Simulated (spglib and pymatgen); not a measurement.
```cif
data_Al16La4Y4
_chemical_formula_sum 'La4 Y4 Al16'
_space_group_name_H-M_alt 'F-43m'
_space_group_IT_number 216
_space_group_name_Hall 'F -4 2 3'
_cell_length_a 8.02257
_cell_length_b 8.02257
_cell_length_c 8.02257
_cell_angle_alpha 90.000
_cell_angle_beta 90.000
_cell_angle_gamma 90.000
loop_
_atom_site_label
_atom_site_type_symbol
_atom_site_symmetry_multiplicity
_atom_site_Wyckoff_symbol
_atom_site_fract_x
_atom_site_fract_y
_atom_site_fract_z
_atom_site_occupancy
La1 La 4 c 0.25000 0.25000 0.25000 1
Y1 Y 4 a 0.00000 0.00000 0.00000 1
Al1 Al 16 e 0.62499 0.62499 0.62499 1
```

Task: Describe the stacking of atomic layers parallel to (110) and the surface mesh of an ideal cut.

Result: Surface mesh 5.673 Å × 8.023 Å, angle 90.0°, area 45.51 Å². The stacking repeats (up to a lateral shift) every 2.836 Å. Layers (atoms within 0.1 Å grouped), per mesh:

```json
[
 {"layer": "1", "height (Å)": "0.00", "atoms": "La Al2 Y", "gap to next (Å)": "1.42"},
 {"layer": "2", "height (Å)": "1.42", "atoms": "Al2", "gap to next (Å)": "1.42"}
]
```

Coordinates from mp-1222683 of the Materials Project (computed, not measured). (spglib and pymatgen; tolerance 0.01 Å.)
